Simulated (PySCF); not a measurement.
Gas-phase reaction: CH3SH + C4H6 (butadiene) → (CH3)2S + C3H4 (propyne)

Method: PySCF energies plus ideal-gas RRHO corrections (1 bar). † marks an energy on the PBE0/def2-TZVP geometry and frequencies; other levels use their own. MP2 freezes the core. All species are closed-shell singlets. MP2 isn't extrapolated to the basis-set limit.

PBE/def2-TZVP† gives ΔH°(298 K) = 65 kJ.

What do PBE0/def2-QZVP†, PBE/def2-SVP, MP2/def2-SVP† give?

PBE0/def2-QZVP†: 63 kJ; PBE/def2-SVP: 74 kJ; MP2/def2-SVP†: 56 kJ. For scale, ΔH°(298 K) is 65 kJ at this level, 56 kJ at ωB97M-V/def2-TZVP†, and runs from 32 to 74 kJ over the 20 levels computed.
